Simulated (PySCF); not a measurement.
Stepwise substitution at one centre (Al H-SiH3). All species are isolated molecules in the gas phase. Strings in code marks are SMILES.

All values below come from PBE-D3(BJ)/def2-TZVP // B3LYP-D3(BJ)/def2-TZVP (PySCF). Excitations are Tamm–Dancoff values on a coarser integration grid. The basis has no diffuse functions, so Rydberg states are missing or too high.

```csv
species,S1 oscillator strength,S1–T1 gap (TDA) (eV),T1 excitation (TDA) (eV)
0 of 3 H replaced by SiH3 (`[AlH3]`),–,–,–
1 of 3 H replaced by SiH3 (`[AlH2][SiH3]`),0.005,0.64,3.26
2 of 3 H replaced by SiH3,0.000,0.58,2.78
3 of 3 H replaced by SiH3,0.000,0.51,2.64
```
